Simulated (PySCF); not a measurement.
Gas-phase reaction: 4 CH3CN = C2H2 (acetylene) + 2 C3H5 (allyl) + 4 N

Energies from PySCF (xtb for GFN2), thermal terms from the rigid-rotor harmonic-oscillator model, ideal gas at 1 bar. 'Table' is the NASA 1993 thermochemical table (part measured, part estimated). S°(298 K) at PBE0/def2-TZVP differs from the NASA 1993 table for C3H5 (allyl) (-17 J/mol/K); whether the harmonic model or the table's entry is off was not settled. † marks an energy on the PBE0/def2-TZVP geometry and frequencies; other levels use their own. MP2 and CCSD(T) freeze the core. 6-31G* has spherical d functions here. Open shells (unrestricted): C3H5 (allyl) (multiplicity 2), N (multiplicity 4); the rest are closed-shell singlets. GFN2 has no spin-polarisation term. B3LYP is the form with VWN-RPA correlation. MP2 isn't extrapolated to the basis-set limit; its ΔH°(298 K) is 2157.6 kJ in def2-SVP and 2247.5 kJ in def2-TZVPP. CCSD(T) isn't extrapolated to the basis-set limit; its ΔH°(298 K) is 1986.2 kJ in def2-SVP and 2057.9 kJ in def2-TZVPP. The harmonic model lacks anharmonicity and excited electronic states, which grow with temperature; levels with a mode under 35 cm⁻¹ are left out. The table's entry may be an old estimate for CH3CN, C3H5 (allyl) (not checked at source). Warning, spin contamination: C3H5 (allyl) (CCSD(T)/def2-TZVPP†, MP2/def2-TZVPP†).

```
level                ΔH°(298 K), kJ  minus table  ΔG°(1000 K), kJ
-------------------  --------------  -----------  ---------------
table                        2199.2            -           1788.0
B3LYP/6-31G*                 2143.2        -56.0           1758.9
BLYP/def2-TZVP†              2241.9         42.7           1860.1
CCSD(T)/def2-TZVPP†          2057.9       -141.3           1676.1
GFN2-xTB                     3591.0       1391.8           3206.1
MP2/def2-TZVPP†              2247.5         48.3           1865.7
PBE/def2-TZVP†               2294.0         94.8           1912.2
PBE0/def2-SVP†               2140.1        -59.1           1758.3
PBE0/def2-TZVP               2132.8        -66.4           1751.0
r2SCAN/def2-TZVP†            2065.6       -133.6           1683.8
LDA/def2-TZVP†               2564.6        365.4           2182.8
ωB97X-V/def2-TZVP†           2182.3        -16.9           1800.5
```
